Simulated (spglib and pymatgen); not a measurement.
Space group Pnma (No. 62); a = 12.792 Å, b = 8.748 Å, c = 7.926 Å, α = β = γ = 90.00°

```json
[
 {"atom": "K", "site": "8d", "symmetry": "1", "x": "0.1717", "y": "0.0027", "z": "0.5442"},
 {"atom": "Eu", "site": "4c", "symmetry": ".m.", "x": "0.0026", "y": "0.2500", "z": "0.0660"},
 {"atom": "Cl", "site": "4c", "symmetry": ".m.", "x": "0.2958", "y": "0.2500", "z": "0.3322"},
 {"atom": "Cl", "site": "4c", "symmetry": ".m.", "x": "0.1776", "y": "0.2500", "z": "0.8661"},
 {"atom": "Cl", "site": "4c", "symmetry": ".m.", "x": "0.0086", "y": "0.2500", "z": "0.4219"},
 {"atom": "Cl", "site": "8d", "symmetry": "1", "x": "0.0832", "y": "0.5385", "z": "0.1607"}
]
```

Q: List the strongest reflections for Cu Kα radiation (λ = 1.54184 Å).

A: Simulated powder pattern, Cu Kα, λ = 1.54184 Å (kinematic, ideal powder, no thermal factors, no anomalous dispersion; the 30 strongest lines at most, above 1 %, up to 2θ = 90°):

```json
[
 {"2θ (°)": "13.14", "d (Å)": "6.737", "I/Imax (%)": "100", "hkl": "(101)"},
 {"2θ (°)": "13.85", "d (Å)": "6.396", "I/Imax (%)": "50", "hkl": "(200)"},
 {"2θ (°)": "15.08", "d (Å)": "5.874", "I/Imax (%)": "25", "hkl": "(011)"},
 {"2θ (°)": "20.30", "d (Å)": "4.374", "I/Imax (%)": "17", "hkl": "(020)"},
 {"2θ (°)": "20.53", "d (Å)": "4.326", "I/Imax (%)": "20", "hkl": "(211)"},
 {"2θ (°)": "22.44", "d (Å)": "3.963", "I/Imax (%)": "21", "hkl": "(002)"},
 {"2θ (°)": "23.69", "d (Å)": "3.755", "I/Imax (%)": "41", "hkl": "(301)"},
 {"2θ (°)": "24.26", "d (Å)": "3.669", "I/Imax (%)": "59", "hkl": "(121)"},
 {"2θ (°)": "24.66", "d (Å)": "3.611", "I/Imax (%)": "37", "hkl": "(220)"},
 {"2θ (°)": "30.13", "d (Å)": "2.966", "I/Imax (%)": "20", "hkl": "(401)"},
 {"2θ (°)": "31.25", "d (Å)": "2.862", "I/Imax (%)": "31", "hkl": "(122)"},
 {"2θ (°)": "31.86", "d (Å)": "2.809", "I/Imax (%)": "20", "hkl": "(411)"},
 {"2θ (°)": "32.50", "d (Å)": "2.755", "I/Imax (%)": "15", "hkl": "(312)"},
 {"2θ (°)": "32.72", "d (Å)": "2.737", "I/Imax (%)": "13", "hkl": "(031)"},
 {"2θ (°)": "33.58", "d (Å)": "2.669", "I/Imax (%)": "57", "hkl": "(222)"},
 {"2θ (°)": "34.75", "d (Å)": "2.582", "I/Imax (%)": "46", "hkl": "(420)"},
 {"2θ (°)": "35.49", "d (Å)": "2.529", "I/Imax (%)": "16", "hkl": "(013)"},
 {"2θ (°)": "38.27", "d (Å)": "2.352", "I/Imax (%)": "40", "hkl": "(213)"},
 {"2θ (°)": "38.99", "d (Å)": "2.310", "I/Imax (%)": "13", "hkl": "(132)"},
 {"2θ (°)": "41.28", "d (Å)": "2.187", "I/Imax (%)": "31", "hkl": "(040)"},
 {"2θ (°)": "41.76", "d (Å)": "2.163", "I/Imax (%)": "14", "hkl": "(422)"},
 {"2θ (°)": "42.40", "d (Å)": "2.132", "I/Imax (%)": "12", "hkl": "(600)+(223)"},
 {"2θ (°)": "42.49", "d (Å)": "2.127", "I/Imax (%)": "39", "hkl": "(521)"},
 {"2θ (°)": "45.74", "d (Å)": "1.984", "I/Imax (%)": "22", "hkl": "(413)"},
 {"2θ (°)": "47.44", "d (Å)": "1.916", "I/Imax (%)": "12", "hkl": "(620)"},
 {"2θ (°)": "48.15", "d (Å)": "1.890", "I/Imax (%)": "13", "hkl": "(341)"},
 {"2θ (°)": "48.49", "d (Å)": "1.878", "I/Imax (%)": "12", "hkl": "(602)"},
 {"2θ (°)": "48.63", "d (Å)": "1.872", "I/Imax (%)": "20", "hkl": "(233)"},
 {"2θ (°)": "51.95", "d (Å)": "1.760", "I/Imax (%)": "13", "hkl": "(314)+(441)"},
 {"2θ (°)": "54.99", "d (Å)": "1.670", "I/Imax (%)": "12", "hkl": "(433)"}
]
```

The structure is the DFT-relaxed one (GGA, GGA+U or r2SCAN) of Materials Project entry mp-1212510. (spglib and pymatgen; tolerance 0.01 Å.)
